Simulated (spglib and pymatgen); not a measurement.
Space group P2/m (No. 10); a = 4.9179 Å, b = 4.0092 Å, c = 5.0258 Å, α = γ = 90.00°, β = 118.58°

| atom | site | symmetry | x | y | z |
|---|---|---|---|---|---|
| Dy | 1a | 2/m | 0.0000 | 0.0000 | 0.0000 |
| Ga | 1e | 2/m | 0.5000 | 0.5000 | 0.0000 |
| Fe | 1f | 2/m | 0.0000 | 0.5000 | 0.5000 |
| Co | 2m | m | 0.3263 | 0.0000 | 0.6518 |
| Co | 1h | 2/m | 0.5000 | 0.5000 | 0.5000 |

Describe the stacking of atomic layers parallel to (010) and the surface mesh of an ideal cut.

Surface mesh 4.918 Å × 5.026 Å, angle 118.6°, area 21.71 Å². The stacking repeats (up to a lateral shift) every 4.009 Å. Layers (atoms within 0.1 Å grouped), per mesh:

| layer | height (Å) | atoms | gap to next (Å) |
|---|---|---|---|
| 1 | 0.00 | Co2 Dy | 2.00 |
| 2 | 2.00 | Co Fe Ga | 2.00 |

The structure is the DFT-relaxed one (GGA, GGA+U or r2SCAN) of Materials Project entry mp-1225818. Worked out with spglib and pymatgen to 0.01 Å.
